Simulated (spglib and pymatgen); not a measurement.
GdSiPt in I4₁md

```cif
data_Gd4Pt4Si4
_chemical_formula_sum 'Gd4 Si4 Pt4'
_space_group_name_H-M_alt 'I41md'
_space_group_IT_number 109
_space_group_name_Hall 'I 4bw -2'
_cell_length_a 4.12993
_cell_length_b 4.12993
_cell_length_c 14.35679
_cell_angle_alpha 90.000
_cell_angle_beta 90.000
_cell_angle_gamma 90.000
loop_
_atom_site_label
_atom_site_type_symbol
_atom_site_symmetry_multiplicity
_atom_site_Wyckoff_symbol
_atom_site_fract_x
_atom_site_fract_y
_atom_site_fract_z
_atom_site_occupancy
Gd1 Gd 4 a 0.00000 0.00000 0.24960 1
Si1 Si 4 a 0.00000 0.00000 0.66879 1
Pt1 Pt 4 a 0.00000 0.00000 0.83561 1
```

**Question.** Decompose the zone-centre vibrations into irreducible representations and say which are IR or Raman active.

**Answer.** Point group 4mm, 6 atoms in the primitive cell, 18 modes. Γ = 3A1 + 3B1 + 6E. Acoustic: A1 + E. IR active: 2A1 + 5E. Raman active: 2A1 + 3B1 + 5E. Silent: none. (Labels as in phonopy's character tables, standard setting.)

Coordinates from mp-1071675 of the Materials Project (computed, not measured). By spglib and pymatgen, symprec 0.01 Å.
